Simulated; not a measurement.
System: NaH, net charge -1, doublet state. SMILES of the parent species: [NaH]

Atoms: Na1, H2. Bonds: Na1-H2.

Bond lengths (Å) and angles (degrees) optimised at HF/STO-3G with the program; HF/3-21G with the program; HF/6-31G* with the program; PBE/6-31G* with the program, each started from the B3LYP-D3(BJ)/def2-TZVP structure of the last column. A row stands for all coordinates that are equal there. 6-31G* holds six Cartesian d functions.

```csv
coordinate,HF/STO-3G,HF/3-21G,HF/6-31G*,PBE/6-31G*,B3LYP-D3(BJ)/def2-TZVP
Na1-H2,1.955,2.070,2.064,2.051,2.033
```

Mean signed difference of all 1 bond lengths from B3LYP-D3(BJ)/def2-TZVP: HF/STO-3G -0.078 Å, HF/3-21G 0.037 Å, HF/6-31G* 0.031 Å, PBE/6-31G* 0.018 Å.
